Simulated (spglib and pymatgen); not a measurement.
## Dy3AlC: a form to analyse

The cell below is in an arbitrary setting: basis, origin, orientation and order of atoms are not standard.

```
Dy3AlC
1.0
    0.00000     0.00000     4.87033
    4.87033     0.00000     0.00000
    4.87033     4.87033    -4.87033
Al C Dy
1 1 3
Direct
  0.24180   0.07820   0.56597
  0.24180   0.07820   0.06597
  0.74180   0.07820   0.06597
  0.24180   0.57820   0.06597
  0.74180   0.57820   0.56597
```

Problem. What is the symmetry of this crystal? Give space group, standard cell and sites.

Solution. Cubic, point group m-3m, Pearson symbol cP5, anti-perovskite structure; the primitive cell holds 5 atoms. Sites, in one of the equivalent choices of origin:

Space group Pm-3m (No. 221); a = 4.870 Å, b = 4.870 Å, c = 4.870 Å, α = 90.00°, β = 90.00°, γ = 90.00°

```tsv
atom	site	symmetry	x	y	z
Dy	3c	4/mm.m	0.0000	0.5000	0.5000
Al	1a	m-3m	0.0000	0.0000	0.0000
C	1b	m-3m	0.5000	0.5000	0.5000
```

Coordinates from mp-29676 of the Materials Project (computed, not measured). Analysis: spglib and pymatgen, 0.01 Å.
